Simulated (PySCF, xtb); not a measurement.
C2H3BF2O, SMILES FB1OC[C@H]1F.

Harmonic wavenumbers (cm⁻¹) from GFN2-xTB (xtb) at its own minimum, in rising order: 162, 184, 313, 420, 571, 599, 764, 905, 1006, 1037, 1097, 1110, 1134, 1149, 1241, 1290, 1412, 1448, 2945, 2988, 2997.

**Question.** What does B3LYP-D3(BJ)/def2-SVP (PySCF) give at its own minimum? (The exact figures need the calculation; the answer reports its results.)

**Answer.** 145, 189, 351, 450, 625, 642, 810, 888, 958, 1042, 1142, 1157, 1186, 1199, 1315, 1405, 1469, 1552, 3065, 3075, 3143. Paired by order, the mean absolute difference is 57 cm⁻¹ and the zero-point energies are 35.4 and 36.9 kcal/mol.
